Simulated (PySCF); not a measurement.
A run for PySCF: R-HF/STO-3G on SiF+, 2S+1 = 1, a spin state set in the input, which need not be the lowest, a point of a bond scan (R = 1.682 Å). Charge +1.

```python
from pyscf import gto, scf, dft, mp
from pyscf.data.elements import chemcore

mol = gto.M(
    atom='''
    F     0.00000000    0.00000000    0.00000000
    Si    0.00000000    0.00000000    1.68230900
    ''',
    basis='sto-3g',
    charge=1, spin=0, verbose=3, max_memory=1800)
mf = scf.RHF(mol)
mf.conv_tol = 1e-8
mf.max_cycle = 100
mf.kernel()
if not mf.converged:
    mf = mf.newton().run(mf.mo_coeff, mf.mo_occ)
```

Program output:

```
converged SCF energy = -383.427425794269
```

Self-consistency was reached.

Cost: about 0.11 core-seconds (a rough figure).
